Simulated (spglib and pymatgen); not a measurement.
NaSmF₄: one structure

```
NaSmF4
1.0
    6.02022     0.00000     0.00000
    2.99831     6.33549     0.00000
    3.00076     2.17502     5.95825
Na Sm F
3 3 12
Direct
  0.66610   0.48560   0.16490
  0.66340   0.00640   0.67850
  0.33050   0.42690   0.90910
  0.00270   0.99980   0.99770
  0.99760   0.49900   0.50360
  0.33570   0.92100   0.40920
  0.36830   0.00690   0.03140
  0.36590   0.54170   0.50070
  0.59500   0.16630   0.19810
  0.59160   0.70870   0.65950
  0.03750   0.27900   0.31520
  0.04590   0.81940   0.77050
  0.25670   0.62530   0.12920
  0.27610   0.12980   0.62440
  0.98270   0.38120   0.88260
  0.97670   0.88670   0.38380
  0.75460   0.73510   0.23260
  0.75320   0.24420   0.74600
```

Question: Compute the reciprocal basis b1, b2, b3 (a_i·b_j = 2π δ_ij).

Answer: rows in 1/Å:
```
 1.0437  -0.4939  -0.3453
 0.0000   0.9917  -0.3620
 0.0000   0.0000   1.0545
```

Zone volume 1.092 Å⁻³.

Question: How many irreducible k-points remain of a Γ-centred 8×6×6 mesh, with time reversal?

Answer: 148 of 288.

The structure is the DFT-relaxed one (GGA, GGA+U or r2SCAN) of Materials Project entry mp-1220915. (spglib and pymatgen; tolerance 0.01 Å.)
